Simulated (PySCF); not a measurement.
Precursor series Sc Br-H. Isolated molecules, 0 K electronic values unless said otherwise.

Method: B3LYP-D3(BJ)/def2-TZVP // BP86-D3(BJ)/def2-SVP (PySCF). B3LYP has the VWN-RPA correlation part, as in Gaussian. 

| species | mean distance from the central atom to its bonded neighbours (Å) | charge on the central atom (Mulliken) (e) | HOMO–LUMO gap (eV) |
|---|---|---|---|
| 0 of 3 Br replaced by H ([Sc(Br)3]) | 2.424 | 1.06 | 4.62 |
| 1 of 3 Br replaced by H ([Sc(Br)2(H)]) | 2.220 | 0.93 | 4.63 |
| 3 of 3 Br replaced by H ([Sc(H)3]) | 1.817 | 0.66 | 4.49 |
